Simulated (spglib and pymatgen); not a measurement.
```cif
data_F36Fe6Li6Rb12
_chemical_formula_sum 'Rb12 Li6 Fe6 F36'
_space_group_name_H-M_alt 'R-3m :H'
_space_group_IT_number 166
_space_group_name_Hall '-R 3 2"'
_cell_length_a 5.99513
_cell_length_b 5.99513
_cell_length_c 29.27304
_cell_angle_alpha 90.000
_cell_angle_beta 90.000
_cell_angle_gamma 120.000
loop_
_atom_site_label
_atom_site_type_symbol
_atom_site_symmetry_multiplicity
_atom_site_Wyckoff_symbol
_atom_site_fract_x
_atom_site_fract_y
_atom_site_fract_z
_atom_site_occupancy
Rb1 Rb 6 c 0.00000 0.00000 0.12762 1
Rb2 Rb 6 c 0.00000 0.00000 0.28297 1
Li1 Li 6 c 0.00000 0.00000 0.40386 1
Fe1 Fe 3 a 0.00000 0.00000 0.00000 1
Fe2 Fe 3 b 0.00000 0.00000 0.50000 1
F1 F 18 h 0.15724 0.31447 0.03828 1
F2 F 18 h 0.03577 0.51788 0.12563 1
```

Problem. Which lines does a powder of this crystal give with neutron radiation (λ = 1.5401 Å)?

Solution. Simulated powder pattern, neutron, λ = 1.5401 Å (kinematic, ideal powder, no thermal factors, coherent scattering alone; the 30 strongest lines at most, above 1 %, up to 2θ = 90°):

| 2θ (°) | d (Å) | I/Imax (%) | hkl |
|---|---|---|---|
| 18.11 | 4.893 | 26 | (0 1 -1 2) |
| 18.16 | 4.879 | 12 | (0006) |
| 20.96 | 4.235 | 33 | (1 0 -1 4) |
| 29.77 | 2.998 | 12 | (1 1 -2 0) |
| 29.84 | 2.991 | 15 | (0 1 -1 8) |
| 34.65 | 2.586 | 9.9 | (0 2 -2 1) |
| 35.07 | 2.556 | 10 | (2 0 -2 2) |
| 35.10 | 2.554 | 11 | (1 1 -2 6) |
| 36.80 | 2.439 | 30 | (0 0 0 12) |
| 37.87 | 2.373 | 100 | (2 0 -2 5) |
| 40.87 | 2.206 | 81 | (0 2 -2 7) |
| 42.66 | 2.117 | 22 | (2 0 -2 8) |
| 46.72 | 1.942 | 27 | (0 2 -2 10) |
| 52.88 | 1.729 | 17 | (1 2 -3 8) |
| 56.44 | 1.628 | 30 | (2 0 -2 14) |
| 61.83 | 1.499 | 75 | (2 2 -4 0) |
| 61.98 | 1.495 | 16 | (0 2 -2 16) |
| 64.91 | 1.435 | 26 | (2 0 -2 17) |
| 65.12 | 1.431 | 24 | (1 2 -3 14) |
| 65.19 | 1.429 | 13 | (1 1 -2 18) |
| 71.07 | 1.325 | 29 | (0 2 -2 19) |
| 74.17 | 1.277 | 50 | (2 2 -4 12) |
| 74.84 | 1.267 | 29 | (0 4 -4 5) |
| 76.81 | 1.240 | 26 | (4 0 -4 7) |
| 78.30 | 1.220 | 17 | (0 0 0 24) |
| 80.88 | 1.187 | 14 | (2 3 -5 2) |
| 80.93 | 1.187 | 12 | (4 0 -4 10) |
| 81.05 | 1.185 | 10 | (0 3 -3 18)+(3 0 -3 18) |
| 81.84 | 1.176 | 11 | (3 2 -5 4) |
| 88.58 | 1.103 | 17 | (0 4 -4 14) |

Structure: Materials Project mp-22663, relaxed with DFT. Worked out with spglib and pymatgen to 0.01 Å.
